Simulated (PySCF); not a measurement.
Gas-phase reaction: C3H6 (propylene) + H2 = C3H8

Computed with PySCF (xtb for GFN2) and rigid-rotor harmonic-oscillator thermochemistry at 1 bar. 'Table' is the NASA 1993 thermochemical table (part measured, part estimated). † marks an energy on the PBE0/def2-TZVP geometry and frequencies; other levels use their own. CCSD(T) freezes the core. All species are closed-shell singlets. CCSD(T) isn't extrapolated to the basis-set limit.

```
level                ΔH°(298 K), kJ
-------------------  --------------
table                        -124.4
BLYP/def2-TZVP†               -99.1
CCSD(T)/def2-TZVPP†               …
GFN2-xTB                     -165.2
PBE0/def2-SVP†               -152.5
PBE0/def2-TZVP                    …
r2SCAN/def2-TZVP†                 …
LDA/def2-TZVP†                    …
```

**Question.** Complete the blanks.

**Answer.** 
- CCSD(T)/def2-TZVPP†, ΔH°(298 K), kJ: -126.8
- PBE0/def2-TZVP, ΔH°(298 K), kJ: -139.5
- r2SCAN/def2-TZVP†, ΔH°(298 K), kJ: -129.6
- LDA/def2-TZVP†, ΔH°(298 K), kJ: -157.3
